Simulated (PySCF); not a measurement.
Gas-phase reaction: 6 GaH(CH₃)₂ + C₃H₇ (i-propyl) + C₃H₅ (allyl) ⇌ 6 Ga(CH₃)₃

Energies from PySCF, thermal terms from the rigid-rotor harmonic-oscillator model, ideal gas at 1 bar. † marks an energy on the PBE0/def2-TZVP geometry and frequencies; other levels use their own. 6-31G* has spherical d functions here. Open shells (unrestricted): C₃H₇ (i-propyl) (multiplicity 2), C₃H₅ (allyl) (multiplicity 2); the rest are closed-shell singlets. Ga: all electrons, no relativistic terms. GaH(CH₃)₂: computed as isolated molecules; such fragments, hydroxides, amides, oligomers or adducts are transient or little studied in the gas. Warning, spin contamination: C₃H₅ (allyl) (HF/6-31G*, HF/def2-TZVP†).

LDA/def2-TZVP† gives ΔH°(298 K) = -615 kJ.

**Question.** What do PBE/def2-SVP, HF/def2-TZVP†, HF/6-31G* give?

**Answer.** PBE/def2-SVP: -513 kJ; HF/def2-TZVP†: -350 kJ; HF/6-31G*: -343 kJ. For scale, ΔH°(298 K) is -615 kJ at this level, -561 kJ at ωB97M-V/def2-TZVP†, and runs from -654 to -343 kJ over the 18 levels computed.
